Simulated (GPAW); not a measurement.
GPAW 25.7.0, DFT, PBE, plane waves, PAW datasets of gpaw-data 1.0.1: diamond-structure Si, atoms displaced (Si64), 64 atoms. Basis and mesh were picked for this test and aren't claimed converged.

```json
{
  "cell": "10.86, 10.86, 10.86 Å; 90, 90, 90°",
  "distance_to_the_nearest_atom": "2.25 to 2.37 Å",
  "task": "scf",
  "mode.name": "pw",
  "mode.ecut": "350 eV",
  "xc": "PBE",
  "k mesh": "1×1×1",
  "kpts.gamma": "true",
  "occupations.name": "fermi-dirac",
  "occupations.width": "0.001 eV",
  "convergence.density (electrons an electron)": "1e-05",
  "maxiter": "150",
  "parallel.kpt": "1",
  "parallel.sl_auto": "true",
  "eigensolver.name": "dav (default)",
  "eigensolver.niter": "2 (default)",
  "mixer.backend": "pulay (default)",
  "mixer.method": "separate (default)",
  "mixer.beta": "0.05 (default)",
  "mixer.nmaxold": "5 (default)",
  "mixer.weight": "50 (default)",
  "convergence.eigenstates (eV² an electron)": "4e-08 (default)",
  "convergence.energy (eV an electron)": "0.0005 (default)",
  "k-points after symmetry": "1",
  "bands": "158",
  "electrons": "256",
  "plane_waves": "19093",
  "coarse_grid": "48*48*48",
  "symmetry_operations": "1"
}
```

Hardware: AMD EPYC (Zen 5), 96 cores on 1 socket, no SMT, 12 L3 cache groups.

Each time is the median wall time of two to five repeats, run one at a time on the otherwise empty machine; start-up is included. Unless noted, each process is bound to its own block of adjacent cores. Build: conda-forge: Open MPI, OpenMP, OpenBLAS, FFTW, ScaLAPACK, ELPA. Other compilers and libraries give other times. Scratch files lie in a memory file system.

Measured:

```csv
cores,layout,wall time
1,"1 rank, parallel.band = 1, parallel.domain = 1, parallel.augment_grids = false",68.4 s
2,"2 ranks, parallel.band = 1, parallel.domain = 2, parallel.augment_grids = false",39.5 s
4,"4 ranks, parallel.band = 1, parallel.domain = 4, parallel.augment_grids = false",25.0 s
8,"8 ranks, parallel.band = 1, parallel.domain = 8, parallel.augment_grids = false",19.2 s
24,"24 ranks, parallel.band = 1, parallel.domain = 24, parallel.augment_grids = false",10.2 s
32,"32 ranks, parallel.band = 1, parallel.domain = 32, parallel.augment_grids = false",8.54 s
48,"48 ranks, parallel.band = 1, parallel.domain = 48, parallel.augment_grids = false",8.23 s
```

Question: Fit T(p) = s + w/p to these times and predict the runs with 16 ranks, parallel.band = 1, parallel.domain = 16, parallel.augment_grids = false and with 64 ranks, parallel.band = 2, parallel.domain = 32, parallel.augment_grids = true. How well does the fit hold?

Answer: A fit of relative deviations gives s = 7.11 s and w = 66.8 core-seconds; it misses the rows shown by at most 24 %.

| cores | layout | fit | measured | measured against fit |
|---|---|---|---|---|
| 16 | 16 ranks, parallel.band = 1, parallel.domain = 16, parallel.augment_grids = false | 11.3 s | 12.0 s | +6 % |
| 64 | 64 ranks, parallel.band = 2, parallel.domain = 32, parallel.augment_grids = true | 8.16 s | 10.0 s | +23 % |

The fit holds no term that grows with the count of cores, while building and mixing the density (Density) rises from 1.2 s on 48 cores to 1.9 s on 64.

Efficiency, counted from 1 core, stays above one half up to 4 cores and is 45 % at 8. The shortest time, 8.2 s, comes at 48 cores (32: level within 8 % or the scatter of repeats); at 96 the run, laid out as 96 ranks, parallel.band = 2, parallel.domain = 48, parallel.augment_grids = true, is slower again (12 s). The share that grows most is that of start and exit outside the program's clock: from 1.3 % of the time on 1 core to 15 % on 96. The largest part on 96 cores, the band solver (Davidson, Orthonormalize), takes 23 s on 1 and 3.3 s there.
